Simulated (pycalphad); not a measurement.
# Phase fractions of W-67.65Al (at.%)

All values are pycalphad results on the COST 507 light-alloy database (1999) (1 atm), not direct measurements. These are 1990s assessments: newer ones move some temperatures and phases. Amounts are mole fractions of atoms. Kinetics are ignored, which matters at the lower temperatures.

```
T (°C)  liquid    bcc   AL2W  AL7W3   AL4W
------  ------  -----  -----  -----  -----
2277     1.000      -      -      -      -
2177     0.979  0.021      -      -      -
2077     0.956  0.044      -      -      -
1977     0.935  0.065      -      -      -
1877     0.916  0.084      -      -      -
1777     0.898  0.102      -      -      -
1677     0.881  0.119      -      -      -
1577     0.088      -  0.912      -      -
1477     0.073      -  0.927      -      -
1377         -      -  0.705  0.295      -
1277         -  0.192      -      -  0.808
1177         -  0.187      -      -  0.813
1077         -  0.182      -      -  0.818
977          -  0.179      -      -  0.821
877          -  0.175      -      -  0.825
777          -  0.172      -      -  0.828
677          -  0.170      -      -  0.830
577          -  0.167      -      -  0.833
477          -  0.165      -      -  0.835
377          -  0.162      -      -  0.838
277          -  0.160      -      -  0.840
```

Database names, with the compositions (at.%) that they take in these runs: AL2W: Al 67 W 33; AL7W3: Al 70 W 30; AL4W: Al 80 W 20.
